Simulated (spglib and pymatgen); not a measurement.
# DyAs: a form to analyse

An unreduced description of a crystal follows.

```yaml
crystal:
  lattice:
    - [-0.11795, 4.42923, 3.75284]
    - [2.56847, 3.05302, 0.96949]
    - [-1.29266, 3.89435, -0.14484]
  atoms:
    - { symbol: As, position: [0.56754, 0.34708, 0.53857] }
    - { symbol: Dy, position: [0.06754, 0.34708, 0.53857] }
```

Task: Determine the space group and list the independent atoms.

Result: Cubic, point group m-3m, Pearson symbol cF8, rock salt structure; the primitive cell holds 2 atoms. Sites, in one of the equivalent choices of origin:

Space group Fm-3m (No. 225); a = 5.807 Å, b = 5.807 Å, c = 5.807 Å, α = 90.00°, β = 90.00°, γ = 90.00°

| atom | site | symmetry | x | y | z |
|---|---|---|---|---|---|
| Dy | 4b | m-3m | 0.5000 | 0.5000 | 0.5000 |
| As | 4a | m-3m | 0.0000 | 0.0000 | 0.0000 |

Structure: Materials Project mp-2627, relaxed with DFT. Analysis: spglib and pymatgen, 0.01 Å.
